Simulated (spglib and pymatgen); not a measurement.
Space group Cmce (No. 64); a = 13.8854 Å, b = 10.0976 Å, c = 10.1909 Å, α = 90.00°, β = 90.00°, γ = 90.00°

```tsv
atom	site	symmetry	x	y	z
Ca	8d	2..	0.3042	0.0000	0.0000
Ca	8f	m..	0.0000	0.3034	0.2023
In	8e	.2.	0.2500	0.2683	0.2500
In	4a	2/m..	0.0000	0.0000	0.0000
Au	16g	1	0.3582	0.2943	0.0164
Au	8f	m..	0.0000	0.0990	0.4036
Au	16g	1	0.1426	0.0255	0.2068
```

Primitive lattice vectors (Å):
```
 6.9427  -5.0488   0.0000
 6.9427   5.0488   0.0000
 0.0000   0.0000  10.1909
```

Task: Give the reciprocal lattice vectors (with 2π) and the volume of the Brillouin zone.

Result: rows in 1/Å:
```
 0.4525  -0.6222   0.0000
 0.4525   0.6222   0.0000
 0.0000   0.0000   0.6166
```

Zone volume 0.3472 Å⁻³.

Task: Reduce the Γ-centred 6×6×5 Monkhorst–Pack mesh by symmetry and time reversal: how many points are left?

Result: 39 of 180.

Coordinates from mp-645719 of the Materials Project (computed, not measured). Worked out with spglib and pymatgen to 0.01 Å.
